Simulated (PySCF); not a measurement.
Gas-phase reaction: CH2Cl + CHCl2 ⇌ CH3CCl3

Computed with PySCF (xtb for GFN2) and rigid-rotor harmonic-oscillator thermochemistry at 1 bar. † marks an energy on the PBE0/def2-TZVP geometry and frequencies; other levels use their own. MP2 and CCSD(T) freeze the core. Open shells (unrestricted): CH2Cl (multiplicity 2), CHCl2 (multiplicity 2); the rest are closed-shell singlets. GFN2 has no spin-polarisation term. CH2Cl, CHCl2: computed as isolated molecules; such fragments, hydroxides, amides, oligomers or adducts are transient or little studied in the gas. MP2 isn't extrapolated to the basis-set limit. CCSD(T) isn't extrapolated to the basis-set limit.

```csv
level,"ΔH°(298 K), kJ"
BLYP/def2-TZVP†,?
CCSD(T)/def2-TZVPP†,?
GFN2-xTB,-429
HF/def2-TZVP†,-212
M06-2X/def2-TZVP†,?
MP2/def2-SVP†,-380
PBE/def2-SVP,-338
ωB97M-V/def2-TZVP†,?
ωB97X-V/def2-TZVP†,-340
```

Question: Some entries are withheld; supply them.

Answer: 
- BLYP/def2-TZVP†, ΔH°(298 K), kJ: -285
- CCSD(T)/def2-TZVPP†, ΔH°(298 K), kJ: -342
- M06-2X/def2-TZVP†, ΔH°(298 K), kJ: -345
- ωB97M-V/def2-TZVP†, ΔH°(298 K), kJ: -346
